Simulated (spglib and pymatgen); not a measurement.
Space group P-3m1 (No. 164); a = 3.914 Å, b = 3.914 Å, c = 25.362 Å, α = 90.00°, β = 90.00°, γ = 120.00°

```
atom  site  symmetry       x       y       z
----  ----  --------  ------  ------  ------
Cd      2c       3m.  0.0000  0.0000  0.2461
In      2d       3m.  0.6667  0.3333  0.3975
Ga      2d       3m.  0.3333  0.6667  0.1023
S       2d       3m.  0.3333  0.6667  0.4425
S       2d       3m.  0.6667  0.3333  0.3029
S       2d       3m.  0.6667  0.3333  0.0656
S       2d       3m.  0.3333  0.6667  0.1896
```

All S atoms are moved by 0.15 Å along [110], the rest is kept.

What space group results, and how do the sites split?

Monoclinic, point group 2 (order 2, from 12), Pearson symbol mS28. Sites in one of the equivalent settings:

Space group C2 (No. 5); a = 6.779 Å, b = 3.914 Å, c = 25.362 Å, α = β = γ = 90.00°

```json
[
 {"atom": "Cd", "site": "4c", "symmetry": "1", "x": "0.0000", "y": "0.0000", "z": "0.2461"},
 {"atom": "In", "site": "4c", "symmetry": "1", "x": "0.3333", "y": "0.0000", "z": "0.6025"},
 {"atom": "Ga", "site": "4c", "symmetry": "1", "x": "0.3333", "y": "0.0000", "z": "0.1023"},
 {"atom": "S", "site": "4c", "symmetry": "1", "x": "0.3333", "y": "0.0383", "z": "0.4425"},
 {"atom": "S", "site": "4c", "symmetry": "1", "x": "0.1667", "y": "0.5383", "z": "0.3029"},
 {"atom": "S", "site": "4c", "symmetry": "1", "x": "0.1667", "y": "0.5383", "z": "0.0656"},
 {"atom": "S", "site": "4c", "symmetry": "1", "x": "0.3333", "y": "0.0383", "z": "0.1896"}
]
```

Coordinates from mp-630773 of the Materials Project (computed, not measured). (spglib and pymatgen; tolerance 0.01 Å.)
